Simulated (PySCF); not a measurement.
Gas-phase reaction: N2H2 + C4H10 (isobutane) + H2 = 2 (CH3)2NH

Computed with PySCF and rigid-rotor harmonic-oscillator thermochemistry at 1 bar. † marks an energy on the PBE0/def2-TZVP geometry and frequencies; other levels use their own. MP2 freezes the core. All species are closed-shell singlets. MP2 isn't extrapolated to the basis-set limit.

```tsv
level	ΔH°(298 K), kJ
HF/def2-TZVP†	?
MP2/def2-SVP†	-97
PBE/def2-SVP	?
PBE/def2-TZVP†	?
PBE0/def2-SVP†	-135
LDA/def2-TZVP†	-154
```

**Question.** Complete the blanks.

**Answer.** 
- HF/def2-TZVP†, ΔH°(298 K), kJ: -116
- PBE/def2-SVP, ΔH°(298 K), kJ: -120
- PBE/def2-TZVP†, ΔH°(298 K), kJ: -107
